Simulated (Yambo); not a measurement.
Yambo run on SrGaSnH (space group P3m1, No. 156). The wavefunctions come from this Quantum ESPRESSO step (PBE, PseudoDojo stringent norm-conserving files, scalar-relativistic):

```
&CONTROL
  calculation = 'nscf'
  pseudo_dir = './pseudo'
  outdir = './out'
/
&SYSTEM
  ibrav = 0
  nat = 4
  ntyp = 4
  ecutwfc = 114.0
  ecutrho = 456.0
  occupations = 'fixed'
  force_symmorphic = .true.
  nbnd = 401
/
&ELECTRONS
  conv_thr = 4e-09
  diago_full_acc = .true.
  diago_thr_init = 1e-08
/
ATOMIC_SPECIES
H 1.0080 H.upf
Ga 69.7230 Ga.upf
Sr 87.6200 Sr.upf
Sn 118.7100 Sn.upf
CELL_PARAMETERS angstrom
  4.428487553954   0.000000000000   0.000000000000
 -2.214243776977   3.835182722067   0.000000000000
  0.000000000000   0.000000000000   5.001228299000
ATOMIC_POSITIONS crystal
H   0.666666667000   0.333333333000   0.943352292000
Ga   0.666666667000   0.333333333000   0.597413953400
Sr   0.000000000333   0.000000000000   0.998830109300
Sn   0.333333333667   0.666666666333   0.449703645300
K_POINTS automatic
3 3 2 0 0 0
```

Yambo input:

```
rim_cut
gw0
dyson
el_el_corr
HF_and_locXC
ppa
em1d
RandQpts= 1000000
RandGvec= 1 Ry
EXXRLvcs= 114 Ry
VXCRLvcs= 456 Ry
Chimod= "HARTREE"
% BndsRnXp
 9 | 400 |
%
NGsBlkXp= 15 Ry
% LongDrXp
 1.0 | 1.0 | 1.0 |
%
PPAPntXp= 27.2114 eV
% GbndRnge
 1 | 400 |
%
GTermKind= "BG"
DysSolver= "n"
ExtendOut
% QPkrange
 1 | 1 | 27 | 28 |
 2 | 2 | 27 | 28 |
 5 | 5 | 27 | 28 |
 6 | 6 | 27 | 28 |
%
```

k points by index: 1 = Γ, 2 = A, 5 = K, 6 = H.

Table of the .qp output:

```
#    K-point    Band    Eo [eV]    E [eV]    E-Eo [eV]    Vxc [eV]    Vnlxc [eV]    Sc|Eo [eV]    Sc|E [eV]    dSc/dw|Eo [eV]    Re(Z)    Im(Z)
#
    1    27    -0.677014    -1.174166    -0.497153    -11.42610    -12.49760    0.445525    0.574349    -7.050226    0.794221    -0.001423
    1    28    0.759950    0.637622    -0.122328    -11.46949    -7.599517    -4.024089    -3.992300    -7.077728    0.793584    -0.001422
    2    27    0.000000    -0.524674    -0.524674    -12.17009    -13.28349    0.453400    0.588722    -7.017458    0.794982    -0.001390
    2    28    0.632460    0.667403    0.034943    -13.24686    -8.963280    -4.239439    -4.248642    -7.144123    0.792051    -0.001398
    5    27    -0.841481    -1.361032    -0.519551    -10.69689    -11.76341    0.411064    0.546968    -7.117102    0.792674    -0.001450
    5    28    0.568101    0.380079    -0.188022    -10.16832    -6.654247    -3.749700    -3.702094    -6.893465    0.797872    -0.001423
    6    27    -1.600914    -2.228679    -0.627765    -10.07762    -11.76144    0.889056    1.056056    -7.237909    0.789894    -0.001504
    6    28    1.756707    1.537510    -0.219197    -9.455642    -5.395775    -4.333218    -4.279065    -6.726416    0.801799    -0.001398
```
(The two width columns are left out.) Convergence of these settings isn't established.

Spin-orbit coupling is not included.

Geometry relaxed with PBEsol.
